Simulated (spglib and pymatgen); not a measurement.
```cif
data_O8RbScW2
_chemical_formula_sum 'Rb1 Sc1 W2 O8'
_space_group_name_H-M_alt 'P-3m1'
_space_group_IT_number 164
_space_group_name_Hall '-P 3 2"'
_cell_length_a 5.93646
_cell_length_b 5.93646
_cell_length_c 7.84008
_cell_angle_alpha 90.000
_cell_angle_beta 90.000
_cell_angle_gamma 120.000
loop_
_atom_site_label
_atom_site_type_symbol
_atom_site_symmetry_multiplicity
_atom_site_Wyckoff_symbol
_atom_site_fract_x
_atom_site_fract_y
_atom_site_fract_z
_atom_site_occupancy
Rb1 Rb 1 a 0.00000 0.00000 0.00000 1
Sc1 Sc 1 b 0.00000 0.00000 0.50000 1
W1 W 2 d 0.33333 0.66667 0.26792 1
O1 O 6 i 0.16412 0.32824 0.33924 1
O2 O 2 d 0.33333 0.66667 0.04151 1
```

Problem. With the formal charges Rb +1, Sc +3, W +6, O -2, give the electrostatic site potentials and the Ewald energy per formula unit.

Solution. Ewald energy -611.88 eV per RbSc(WO4)2 (-59038 kJ/mol). Potentials: Rb (1a) -10.98 V, Sc (1b) -35.66 V, W (2d) -56.83 V, O (6i) 27.03 V, O (2d) 24.86 V (zero of potential: the cell average). This is the point-charge term alone, without repulsion, polarisation or covalency.

Coordinates from mp-1209159 of the Materials Project (computed, not measured). Worked out with spglib and pymatgen to 0.01 Å.
